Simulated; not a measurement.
# Phonons of SiBRh3 (Rh3SiB antiperovskite), part 2 of 2

Question: is the lattice of SiBRh3 (Rh3SiB antiperovskite) stable, and if so, what are its coupling constant and resistivity?

DFT LDA, scalar-relativistic, plane waves, PAW.

So far. Step 2 (Rough relaxation): The largest force is now zero by symmetry and the largest stress component 0.14 GPa. Step 3 (Relaxing cell and atoms): The largest force is now zero by symmetry and the largest stress component 0.013 GPa, small enough for phonons. The relaxed cell has a = 3.970 Å (conventional setting).

The structure was built from a prototype and need not be the compound's stable phase.

## Step 4: Phonons by linear response: q 2×2×2, k 4×4×4

Couplings are defined for a stable lattice alone, so phonons come first.

input.yaml reads:

```yaml
crystal:
  lattice:
    - [3.9701532961, 0.0, 0.0]
    - [0.0, 3.9701532961, 0.0]
    - [0.0, 0.0, 3.9701532961]
  atoms:
    - { symbol: Si, position: [0.0, 0.0, 0.0] }
    - { symbol: Rh, position: [0.5, 0.5, 0.0] }
    - { symbol: Rh, position: [0.5, 0.0, 0.5] }
    - { symbol: Rh, position: [0.0, 0.5, 0.5] }
    - { symbol: B, position: [0.5, 0.5, 0.5] }
kpoints:
  mp_grid: { grid: [4, 4, 4] }
hamiltonian:
  xc: lda
scf:
  occupations: { method: methfessel_paxton, width: 0.2 }
output:
  eigenvalues: true
phonons:
  method: dfpt
  qmesh: [2, 2, 2]
  temperatures: { t_max: 1000, t_step: 50 }
  qpath:
    path:
      - [[0.0, 0.0, 0.0], [0.0, 0.5, 0.0], [0.5, 0.5, 0.0], [0.0, 0.0, 0.0], [0.5, 0.5, 0.5], [0.0, 0.5, 0.0]]
      - [[0.5, 0.5, 0.5], [0.5, 0.5, 0.0]]
    npoints: 10
```

On the command line:

```bash
$ dft run input.yaml --threads 4 --pin off --max-ram 16384MiB --backend cpu --events-out ev --progress --plain --runs-dir out
```

Numbers of over 12 decimals in the logs are rounded to 6 here.

What it wrote:

```text
[...]
Crystal: 5 atoms, lattice volume = 62.578 Å³
Basis set: ecut = 420 eV, 1237 PW (Γ), exchange–correlation on 54×54×54 points (8 copies of the dense FFT grid, shifted against one another)
Bands: 35, of which v1, the nominal top of the filled ones, is band 29 counted from 1 (28 counted from 0)
Symmetry: 48 space group operations
k-points: 10 of 64
[...]
SCF iter   1: F=—  HF=-19595.296122 eV  |F-HF|=—  |Δ(HF+E_count)|=         —  Δρ=1.51e-2  dr2=1.05e-1  ethr=1.77e-3  ⟨swp⟩=5.4  Hψ=1280  notcnv=0
[...]
SCF iter  10: F=-19595.273686 eV  HF=-19595.273686 eV  |F-HF|=0.00e0  |Δ(HF+E_count)|=    0.00e0  S|Δr|=    0.00e0  Δρ=4.87e-8  dr2=3.54e-13  ethr=1.00e-12  ⟨swp⟩=5.8  Hψ=1465  notcnv=0
SCF 1 converged in 10 iterations: F = -19595.273686 eV  dr2 = 3.54e-13
[...]
SCF iter   1: F=—  HF=-19595.273684 eV  |F-HF|=—  |Δ(HF+E_count)|=         —  Δρ=3.82e-7  dr2=3.98e-11  ethr=1.47e-7  ⟨swp⟩=3.0  Hψ=2150  notcnv=0
eigensolver tolerance schedule: the retry pair's looser diagonalisation over-reported the residual by 2137780.01 of it (diagonalisation noise at an unbounded share of the residual, at the tolerance the schedule requests for it); recorded, not acted on — ethr = c·dr2/N_el stays at c = 1.0e-1
[...]
SCF iter   2: F=—  HF=-19595.273686 eV  |F-HF|=—  |Δ(HF+E_count)|=   1.29e-6  S|Δr|=    0.00e0  Δρ=1.61e-7  dr2=5.37e-12  ethr=1.00e-12  ⟨swp⟩=3.3  Hψ=1689  notcnv=0
SCF iter   3: F=-19595.273686 eV  HF=-19595.273686 eV  |F-HF|=3.64e-12  |Δ(HF+E_count)|=  1.46e-11  S|Δr|=    0.00e0  Δρ=1.16e-7  dr2=3.42e-12  ethr=1.00e-12  ⟨swp⟩=1.0  Hψ=740  notcnv=0
SCF 2 converged in 3 iterations: F = -19595.273686 eV  dr2 = 3.42e-12
phonons: the bands overlap, so this run is a metal and interpolates without the dipole-dipole term. If the crystal is really an insulator or semiconductor, its LO-TO splitting is missing
NSCF: frozen V_eff on 10 k-points
[...]
DFPT response loops at q = (0, 0, 0) (fractional): preconditioner auto → Kerker (q_TF=auto, 2.694 Å⁻¹) (partly filled bands, converged f_vac=0.000); β = 1.00, the filter's whole step (`scf.mixing.beta` (0.50) is not read by the response loops under this deck's `scf.mixing.preconditioner`; to damp them name `kerker` or `kerker_dos`, under which they read `scf.mixing.beta`, and type it under 1.00, their step now; both keys bind the ground state too); Broyden in place of MSR1
[...]
SCF converged after 10 iterations
Stability not checked: this state was not tested for a lower state beside it, because cold or Methfessel-Paxton smearing, or corrected tetrahedra, fill the levels in a way that the test cannot read (fill_not_monotonic; see scf.lower_state_search)
Free energy (F): -19595.273686 eV
[...]
Internal energy: -19595.268194 eV  (E = F + TS)
E sigma→0 (E₀):  -19595.272313 eV
Entropy (-TS):   -0.005492 eV (-1.098 meV/atom)
Fermi energy:    18.538847 eV
Step filling:    the computed levels leave a gap of 0.0012 eV = 0.0 smearing widths at the electron count; against every level under it full and every level over it empty, smearing changes F+E_penalty+E_count by -6.129 meV and its σ→0 estimate by -4.756 meV
[...]
--- Band table (eV; the first three rows and the last of 10) ---
  k-point 0: bands = [... 25 lower, 16.5807, 16.5807, 18.4971, 18.4971, 18.4971, 18.5130, 19.7956, 19.7956, ... 2 higher]
  k-point 1: bands = [... 25 lower, 16.5917, 16.5925, 17.9836, 18.4984, 19.2873, 19.2873, 19.8276, 20.7103, ... 2 higher]
  k-point 2: bands = [... 25 lower, 16.2896, 16.4984, 17.2283, 18.4996, 19.6588, 20.6664, 20.6664, 21.3071, ... 2 higher]
  k-point 9: bands = [... 25 lower, 15.1738, 16.9795, 16.9795, 18.2980, 18.2980, 18.2980, 18.5287, 21.8595, ... 2 higher]
--- Phonons (Γ-DFPT): 4 representative perturbations + reference (Σ response iterations 14) ---
  ASR residual: 1.006e-5 → 0.000e0 eV/Å²; symmetrization residual: 2.755e-6 eV/Å²
  ASR residual per site (eV/Å²): 1.01e-5 4.74e-6 4.74e-6 4.74e-6 2.01e-6
  Γ frequencies (cm⁻¹): -147.63 -147.63 -147.63 -73.95 -73.95 -73.95 0.00 0.00 0.00 172.45 172.45 172.45 625.36 625.36 625.36
--- Phonons (arbitrary-q DFPT): 4 irreducible q on the 2×2×2 mesh ---
  q = [0.0000, 0.0000, 0.0000] (star 1, of the zone-centre solve; hermiticity 1.98e-7, symmetrization 3.22e-13): -147.63 -147.63 -147.63 -73.95 -73.95 -73.95 -0.00 -0.00 0.00 172.45 172.45 172.45 625.36 625.36 625.36
  q = [0.0000, 0.0000, -0.5000] (star 3, 9 solved perturbations in 216 linear systems a pass and spin channel, the states on 27 of 64 k-point pairs; hermiticity 1.51e-7, symmetrization 2.26e-13): -124.62 -124.62 -99.78 -47.38 -47.38 90.82 90.82 95.42 154.66 154.66 183.27 285.93 630.20 630.20 763.89
[...]
sum rule: each row above includes the acoustic sum rule's correction from the zone centre's row sums; it moved no ω² by more than (0.31 cm⁻¹)²
  mesh force constants: q→R imaginary residual 3.22e-18; ASR residual 1.006e-5 → 0.000e0 eV/Å²; symmetrization residual 1.243e-14 eV/Å²
  interpolated dispersion: 62 rows × 15 modes
  density of states and harmonic sums: on the 16×16×16 q-mesh, interpolated from the force constants of a 2×2×2 supercell (no non-analytic term)
  largest difference from the sums on the solved wave vectors: F 4.63e-2 eV, S 6.75e-5 and C_V 2.13e-5 eV/K
  zero-point energy: 0.199329 eV/cell   skipped modes (ω ≤ 0): 901, of them read as no rigid motion or as one in doubt: 898 (5.377e0 modes/cell left out, lowest -155.97 cm⁻¹)   left out of the sums: 3.59e-1 of the cell's modes: C_V's classical limit lies that fraction below 3 k_B per atom; for a crystal, a wire or a layer, F and S can be off by more, and a phonons.interpolated_qmesh denser along its periods is the remedy for the sampling
```

Run time: 56 s. Hardware: 4 threads of Arm Neoverse V1, shared host; peak memory 0.55 GiB; 3.5 min of CPU time.

This step gave:

| Property | Result |
| --- | --- |
| share of imaginary modes in the plain interpolation between solved wavevectors | 0.3578 |
| highest frequency, solved or plainly interpolated | 770.1 cm⁻¹ |

Solved on the 2×2×2 mesh alone; all other wavevectors are interpolated. The phonon branches at the labelled points (cm⁻¹):

```tsv
point	branch 1	branch 2	branch 3	branch 4	branch 12	branch 13	branch 14	branch 15
Γ	-148	-148	-148	-74	172	625	625	625
halfway	-134	-134	-88	-63	244	628	628	694
X	-125	-125	-100	-47	286	630	630	764
halfway	-135	-117	-102	-82	306	632	697	764
M	-149	-121	-121	-63	335	634	764	764
halfway	-121	-116	-104	-82	269	630	695	696
Γ	-148	-148	-148	-74	172	625	625	625
halfway	-128	-118	-118	-84	291	697	697	699
R	-156	-156	-156	-130	367	770	770	770
halfway	-141	-136	-119	-102	323	698	700	766
X	-125	-125	-100	-47	286	630	630	764
jump to R	-156	-156	-156	-130	367	770	770	770
halfway	-153	-142	-142	-98	347	702	767	767
M	-149	-121	-121	-63	335	634	764	764
```

Lowest modes at the softest wavevector of the mesh. Modes at q = (0.500, 0.500, 0.500), with each element's share of the kinetic energy (negative means imaginary):

```tsv
mode	frequency (cm⁻¹)	Si %	Rh %	B %
1	-156.0	0	100	0
2	-156.0	0	100	0
3	-156.0	0	100	0
4	-129.8	86	14	0
5	-129.8	86	14	0
6	-129.8	86	14	0
```

Displacements in mode 3 (-156.0 cm⁻¹), the largest set to 1, in the home cell:
```
Si1  0.00  0.00  0.00
Rh2  0.18 -0.36  0.00
Rh3 -1.00  0.00  0.36
Rh4  0.00  1.00 -0.18
B5   0.00  0.00  0.00
```

Displacements in mode 5 (-129.8 cm⁻¹), the largest set to 1, in the home cell (x, y, z of the real part, then of the imaginary part):
```
Si1  0.00  1.00 -0.21  0.00 -0.01 -0.02
Rh2 -0.15  0.00  0.00  0.00  0.00  0.00
Rh3  0.03  0.00  0.00  0.00  0.00  0.00
Rh4  0.00  0.03 -0.15  0.00  0.00  0.00
B5   0.00  0.00  0.00  0.00  0.00  0.00
```

Among the solved wavevectors the lowest mode, translations apart, is -156 cm⁻¹, imaginary.

## Step 5: Phonons: q 2×2×2, k 6×6×6

An imaginary mode on so few k-points may come from the sampling, so the phonons are repeated with another k mesh.

input.yaml: that of step 4 with these lines changed.

```diff
@@ -12,3 +12,3 @@
 kpoints:
-  mp_grid: { grid: [4, 4, 4] }
+  mp_grid: { grid: [6, 6, 6] }
 hamiltonian:
```

The mesh is denser.

What it wrote:

```text
[...]
Crystal: 5 atoms, lattice volume = 62.578 Å³
Basis set: ecut = 420 eV, 1237 PW (Γ), exchange–correlation on 54×54×54 points (8 copies of the dense FFT grid, shifted against one another)
Bands: 35, of which v1, the nominal top of the filled ones, is band 29 counted from 1 (28 counted from 0)
Symmetry: 48 space group operations
k-points: 20 of 216
[...]
SCF iter   1: F=—  HF=-19595.286173 eV  |F-HF|=—  |Δ(HF+E_count)|=         —  Δρ=1.42e-2  dr2=9.20e-2  ethr=1.77e-3  ⟨swp⟩=5.2  Hψ=2587  notcnv=0
[...]
SCF iter  10: F=-19595.266653 eV  HF=-19595.266653 eV  |F-HF|=7.28e-12  |Δ(HF+E_count)|=    0.00e0  S|Δr|=    0.00e0  Δρ=3.84e-8  dr2=2.50e-13  ethr=1.00e-12  ⟨swp⟩=6.0  Hψ=2900  notcnv=0
SCF 1 converged in 10 iterations: F = -19595.266653 eV  dr2 = 2.50e-13
[...]
SCF iter   4: F=-19595.266653 eV  HF=-19595.266653 eV  |F-HF|=1.09e-11  |Δ(HF+E_count)|=    0.00e0  S|Δr|=    0.00e0  Δρ=9.83e-8  dr2=5.56e-12  ethr=1.00e-12  ⟨swp⟩=2.0  Hψ=1358  notcnv=0
SCF 2 converged in 4 iterations: F = -19595.266653 eV  dr2 = 5.56e-12
[...]
SCF converged after 10 iterations
[...]
Free energy (F): -19595.266653 eV
[...]
Internal energy: -19595.265055 eV  (E = F + TS)
E sigma→0 (E₀):  -19595.266254 eV
Entropy (-TS):   -0.001598 eV (-0.320 meV/atom)
Fermi energy:    18.455494 eV
[...]
--- Band table (eV; the first three rows and the last of 20) ---
  k-point 0: bands = [... 25 lower, 16.5726, 16.5726, 18.4860, 18.4860, 18.4860, 18.5047, 19.7965, 19.7965, ... 2 higher]
  k-point 1: bands = [... 25 lower, 16.6668, 16.6668, 18.2602, 18.4866, 18.7814, 18.7814, 19.7694, 20.3027, ... 2 higher]
  k-point 2: bands = [... 25 lower, 16.4375, 16.5725, 17.6355, 18.4878, 19.7806, 19.8843, 19.8843, 21.0556, ... 2 higher]
  k-point 19: bands = [... 25 lower, 15.1752, 16.9707, 16.9707, 18.2884, 18.2884, 18.2884, 18.5222, 21.8531, ... 2 higher]
[...]
ASR residual: 1.363e-5 → 0.000e0 eV/Å²; symmetrization residual: 2.776e-6 eV/Å²
  ASR residual per site (eV/Å²): 1.36e-5 2.60e-6 2.60e-6 2.60e-6 1.88e-6
[...]
--- Phonons (arbitrary-q DFPT): 4 irreducible q on the 2×2×2 mesh ---
[...]
interpolated dispersion: 62 rows × 15 modes
[...]
```

The job ended after 1.9 min (4 threads; peak memory 0.69 GiB).

Numbers from this step:

```
share of imaginary modes in the plain interpolation between solved wavevectors : 0.3566
highest frequency, solved or plainly interpolated                              : 773.6 cm⁻¹
```

Solved on the 2×2×2 mesh alone; all other wavevectors are interpolated. The phonon branches at the labelled points (cm⁻¹):

```tsv
point	branch 1	branch 2	branch 3	branch 4	branch 12	branch 13	branch 14	branch 15
Γ	-143	-143	-143	-66	183	627	627	627
halfway	-131	-131	-83	-57	248	629	629	695
X	-123	-123	-97	-42	285	632	632	765
halfway	-135	-116	-101	-77	305	633	700	767
M	-149	-119	-119	-64	334	635	769	769
halfway	-118	-114	-99	-78	270	631	698	698
Γ	-143	-143	-143	-66	183	627	627	627
halfway	-128	-117	-117	-81	291	699	699	701
R	-160	-160	-160	-127	367	774	774	774
halfway	-142	-136	-119	-100	322	701	703	769
X	-123	-123	-97	-42	285	632	632	765
jump to R	-160	-160	-160	-127	367	774	774	774
halfway	-155	-143	-143	-96	347	704	771	771
M	-149	-119	-119	-64	334	635	769	769
```

Lowest modes at the softest wavevector of the mesh. Modes at q = (0.500, 0.500, 0.500), with each element's share of the kinetic energy (negative means imaginary):

```tsv
mode	frequency (cm⁻¹)	Si %	Rh %	B %
1	-159.7	0	100	0
2	-159.7	0	100	0
3	-159.7	0	100	0
4	-126.6	86	14	0
5	-126.6	86	14	0
6	-126.6	86	14	0
```

The modes has structure finer than the step of the table below, so its rows give means over 25 cm⁻¹, whole bins alone (the curve runs from -169 to 805 cm⁻¹). Peaks (cm⁻¹: height): B 633.6: 0.0267, 676.5: 0.0197, 707.1: 0.0209, 737.8: 0.0205, 762.3: 0.0317; Rh -120.1: 0.0453, -58.9: 0.0349, 155.6: 0.0360, 229.2: 0.0319, 290.4: 0.0114; Si -114.0: 0.0287, 63.7: 0.00901, 143.4: 0.0204.

Phonopy on the run's constants, 15x15x15 mesh, Gaussian sigma 7.0 cm⁻¹. Modes against wavenumber; means over each step; values in 1/cm⁻¹/cell:

```tsv
wavenumber (cm⁻¹)	B	Rh	Si
-150	6.1e-6	0.0233	0.00209
-125	5.5e-5	0.0419	0.0214
-100	4.7e-5	0.0292	0.0221
-75	4.0e-5	0.0266	0.0110
-50	3.2e-5	0.0232	0.00514
-25	8.0e-6	0.00390	0.00222
0	3.6e-6	4.4e-4	5.5e-4
25	3.5e-5	0.00192	0.00268
50	1.1e-4	0.00759	0.00739
75	1.2e-4	0.0113	0.00656
100	7.8e-5	0.0133	0.00458
125	1.1e-4	0.0209	0.00997
150	8.5e-4	0.0336	0.0169
175	0.00219	0.0255	0.00388
200	0.00156	0.0180	0.00212
225	8.9e-4	0.0273	0.00110
250	2.7e-4	0.0109	8.4e-5
275	2.5e-4	0.00754	2.0e-5
300	2.5e-4	0.0110	1.2e-5
325	1.6e-4	0.0101	9.2e-6
350	4.2e-5	0.00418	4.0e-7
375	2.1e-6	4.1e-4	0
400	0	2.0e-7	0
425	0	0	0
450	0	0	0
475	0	0	0
500	0	0	0
525	0	0	0
550	0	0	0
575	0	0	0
600	8.8e-5	1.5e-5	0
625	0.0129	0.00194	2.8e-6
650	0.0205	0.00257	1.2e-5
675	0.0146	0.00116	2.2e-5
700	0.0133	6.3e-4	2.4e-5
725	0.0140	3.7e-4	2.8e-5
750	0.0220	2.1e-4	5.1e-5
775	0.0152	3.7e-5	3.9e-5
```

No LO-TO term; unit eigenvectors of the mass-weighted matrix. Modes at Γ, with each element's share of the kinetic energy (negative means imaginary):

```tsv
mode	frequency (cm⁻¹)	symmetry	Si %	Rh %	B %
1	-143.0	T1u	87	13	0
2	-143.0	T1u	87	13	0
3	-143.0	T1u	87	13	0
4	-66.4	T2u	0	100	0
5	-66.4	T2u	0	100	0
6	-66.4	T2u	0	100	0
7	0.0	T1u	8	89	3
8	0.0	T1u	8	89	3
9	0.0	T1u	8	89	3
10	183.4	T1u	5	83	12
11	183.4	T1u	5	83	12
12	183.4	T1u	5	83	12
13	627.1	T1u	0	15	85
14	627.1	T1u	0	15	85
15	627.1	T1u	0	15	85
```

Displacements in mode 3 (-143.0 cm⁻¹), the largest set to 1:
```
Si1 -0.46 -0.59  1.00
Rh2  0.07  0.08  0.00
Rh3  0.07  0.00 -0.14
Rh4  0.00  0.08 -0.14
B5  -0.03 -0.04  0.07
```

Displacements in mode 11 (183.4 cm⁻¹), the largest set to 1:
```
Si1  0.03 -0.41 -0.11
Rh2  0.03 -0.35  0.19
Rh3  0.03  0.71 -0.10
Rh4 -0.05 -0.35 -0.10
B5  -0.08  1.00  0.27
```

Among the solved wavevectors the lowest mode, translations apart, is -160 cm⁻¹, imaginary.

## Step 6: What came out

```
phonon run of the rows without a label of their own : LDA, q 2×2×2, k 6×6×6
softest mode on the q mesh                          : -160 cm⁻¹ at q = (0.5, 0.5, 0.5)
highest frequency, solved or plainly interpolated   : 774 cm⁻¹
```

In words: The lattice is dynamically unstable at this level: a mode at q = (0.5, 0.5, 0.5) is imaginary, 160i cm⁻¹, so no harmonic coupling constant or resistivity is defined for this structure. These meshes are coarse, and single modes of a metal can move by tens of cm⁻¹ with the k mesh. The phonon runs are not spin-polarised. The structure was built by hand as an ordered model, and its stability against other phases was not tested.

[Logs are printed without paths, hosts, clocks, repeated set-up lines and the standing remarks that a program may print on its own settings, such as how far it seeks lower states.]

[Hosts, paths, dates, database ids (printed as entryN), source tags and the programs' standing remarks are cut or masked in the printed files.]
